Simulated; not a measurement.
Geometry (Å), basis def2-TZVPD:
```xyz
5

C     -1.15879    -0.23099    -0.04655
Si     0.47521     0.09473     0.01909
H     -2.20799    -0.44014    -0.08869
H      1.49426    -0.96659     0.10401
H      1.01355     1.46651    -0.00327
```

Output of a run of the program:

```
WARN dft: RAYON_NUM_THREADS=1 ignored (pool sized by the plan → 1); use --threads N
Functional definition: B2PLYP
integrals: 0.06 GiB planned
720 factors; integrals over basis functions are off by at most 1.1e-3 eV
mean field: 0.31 GiB planned
mean field evaluation 1: about -8951.1756 eV, gradient 3.0e1 eV
mean field evaluation 2: about -8951.1775 eV, gradient 3.0e1 eV
mean field evaluation 4: about -8953.7330 eV, gradient 2.5e0 eV
mean field evaluation 8: about -8953.7705 eV, gradient 1.3e-1 eV
mean field evaluation 16: about -8953.7706 eV, gradient 5.8e-6 eV
mean field -8953.77060509 eV, -329.0450006534 hartree, gradient 5.8e-6 eV, S^2 0.000000; 0 other end points of the search recorded, 0 dependent functions left out
6 core orbitals not correlated
reference -8953.77075177 eV, -329.0450060436 hartree; 6, 6 occupied and 95, 95 virtual orbitals, 720 factors
second order -10.44829174 eV of doubles, -0.00000000 eV of singles
Total energy: -8956.59179054 eV, -329.1486773063 hartree
```

### Question
Write an input that produces this run.

### Answer
One answer among several that fit: 
Input for the program:
```yaml
crystal:
  periodic: [false, false, false]
  atoms:
    - {symbol: C, position_ang: [-1.15878554, -0.23099395, -0.04654759]}
    - {symbol: Si, position_ang: [0.47520641, 0.09472832, 0.01908870]}
    - {symbol: H, position_ang: [-2.20799381, -0.44014462, -0.08869354]}
    - {symbol: H, position_ang: [1.49426260, -0.96659357, 0.10401088]}
    - {symbol: H, position_ang: [1.01355473, 1.46650544, -0.00327365]}
basis:
  gaussian:
    orbitals: def2-TZVPD
hamiltonian:
  xc: {name: B2PLYP}
total_charge: -1
magnetization: {spin_polarized: false}
correlation: {electrons: outside_noble_gas}
```
